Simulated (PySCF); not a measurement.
Gas-phase reaction: BCl₃ + 6 H + 2 B → 3 BH₂Cl

Computed with PySCF and rigid-rotor harmonic-oscillator thermochemistry at 1 bar. † marks an energy on the PBE0/def2-TZVP geometry and frequencies; other levels use their own. CCSD(T) freezes the core. 6-31G* has spherical d functions here. Open shells (unrestricted): H (multiplicity 2), B (multiplicity 2, electronic degeneracy 6); the rest are closed-shell singlets. Spin-orbit splitting is ignored; it lowers the true energy and changes the entropy of B. BH₂Cl: computed as isolated molecules; such fragments, hydroxides, amides, oligomers or adducts are transient or little studied in the gas. CCSD(T) isn't extrapolated to the basis-set limit; its ΔH°(298 K) is -2193.4 kJ in def2-SVP and -2244.8 kJ in def2-TZVPP. The harmonic model lacks anharmonicity and excited electronic states, which grow with temperature; levels with a mode under 35 cm⁻¹ are left out.

ΔH° and ΔS° at 298 K: CCSD(T)/def2-TZVPP† -2245 kJ, -582 J/K; HF/6-31G* -1885 kJ, -581 J/K; M06-2X/def2-TZVP† -2298 kJ, -582 J/K; PBE/def2-TZVP† -2263 kJ, -582 J/K; PBE0/def2-SVP† -2263 kJ, -582 J/K; PBE0/def2-TZVP -2265 kJ, -582 J/K.

Question: With the heat capacities included, give log10 K (1 bar) at 500, 1400, 1600, 2000, 2500 K from CCSD(T)/def2-TZVPP†, HF/6-31G*, M06-2X/def2-TZVP†, PBE/def2-TZVP†, PBE0/def2-SVP†, PBE0/def2-TZVP.

Answer: 
```csv
T (K),CCSD(T)/def2-TZVPP†,HF/6-31G*,M06-2X/def2-TZVP†,PBE/def2-TZVP†,PBE0/def2-SVP†,PBE0/def2-TZVP
500,203.5,166.0,209.0,205.4,205.4,205.7
1400,50.2,36.7,52.2,50.9,50.9,51.0
1600,39.4,27.6,41.1,40.0,40.0,40.1
2000,24.3,14.7,25.6,24.7,24.7,24.8
2500,12.1,4.4,13.2,12.5,12.5,12.5
```
